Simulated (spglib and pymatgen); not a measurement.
```
Cu2SO4
1.0
    0.00000     5.43548     7.50678
    2.30300     0.00000     7.50678
    2.30300     5.43548     0.00000
Cu S O
4 2 8
Direct
  0.44829   0.44829   0.05171
  0.05171   0.05171   0.44829
  0.80171   0.80171   0.19829
  0.19829   0.19829   0.80171
  0.75000   0.75000   0.75000
  0.50000   0.50000   0.50000
  0.70258   0.91562   0.95398
  0.91562   0.70258   0.42782
  0.42782   0.95398   0.91562
  0.95398   0.42782   0.70258
  0.54742   0.33438   0.29602
  0.33438   0.54742   0.82218
  0.82218   0.29602   0.33438
  0.29602   0.82218   0.54742
```

**Question.** Compute the reciprocal basis b1, b2, b3 (a_i·b_j = 2π δ_ij).

**Answer.** rows in 1/Å:
```
-1.3641   0.5780   0.4185
 1.3641  -0.5780   0.4185
 1.3641   0.5780  -0.4185
```

Zone volume 1.320 Å⁻³.

**Question.** Reduce the Γ-centred 8×8×8 Monkhorst–Pack mesh by symmetry and time reversal: how many points are left?

**Answer.** 95 of 512.

Coordinates from mp-28491 of the Materials Project (computed, not measured). Worked out with spglib and pymatgen to 0.01 Å.
